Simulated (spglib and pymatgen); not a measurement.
# Ca2AlP2O9: a form to analyse

The cell below is in an arbitrary setting: basis, origin, orientation and order of atoms are not standard.

```
CELL_PARAMETERS angstrom
    -10.90454     0.00000     7.65274
      7.65118     5.67061     0.00000
      3.25336     0.00000    -7.65274
ATOMIC_POSITIONS crystal
  Al 0.65734 0.37111 0.48672
  Al 0.15734 0.87111 0.98672
  Ca 0.11254 0.12111 0.18892
  Ca 0.20214 0.62111 0.78452
  Ca 0.73004 0.12111 0.97342
  Ca 0.58464 0.62111 0.00002
  O  0.17394 0.40051 0.30692
  O  0.10344 0.62111 0.01962
  O  0.52694 0.12111 0.91472
  O  0.23734 0.89761 0.85832
  O  0.61514 0.84171 0.74812
  O  0.21124 0.12111 0.95382
  O  0.78774 0.62111 0.05872
  O  0.19384 0.12111 0.57672
  O  0.07734 0.84461 0.11512
  O  0.90224 0.12111 0.68802
  O  0.68434 0.34461 0.30532
  O  0.55754 0.12111 0.49502
  O  0.75714 0.62111 0.47842
  O  0.63034 0.39761 0.66812
  O  0.41244 0.62111 0.28542
  O  0.14074 0.34171 0.66652
  O  0.69954 0.90051 0.22532
  O  0.12084 0.62111 0.39672
  P  0.33014 0.62111 0.34342
  P  0.40724 0.12111 0.90392
  P  0.98454 0.12111 0.63002
  P  0.90744 0.62111 0.06952
```

Q: Reduce this cell to its standard setting and name the space group.

A: Monoclinic, point group 2/m, Pearson symbol mP28; the primitive cell holds 28 atoms. Sites, in one of the equivalent choices of origin:

Space group P2₁/m (No. 11); a = 7.651 Å, b = 5.671 Å, c = 8.316 Å, α = 90.00°, β = 113.03°, γ = 90.00°

```csv
atom,site,symmetry,x,y,z
Ca,2e,m,0.2052,0.2500,0.2470
Ca,2e,m,0.8227,0.2500,0.4140
Al,2b,-1,0.5000,0.0000,0.0000
P,2e,m,0.0772,0.2500,0.8161
P,2e,m,0.4999,0.2500,0.6673
O,4f,1,0.4465,0.5265,0.2084
O,2e,m,0.2865,0.2500,0.5535
O,2e,m,0.6196,0.2500,0.5584
O,4f,1,0.0128,0.0294,0.6964
O,2e,m,0.0051,0.7500,0.0436
O,2e,m,0.3039,0.2500,0.9132
O,2e,m,0.6502,0.2500,0.1081
```

Structure: Materials Project mp-1193850, relaxed with DFT. Worked out with spglib and pymatgen to 0.01 Å.
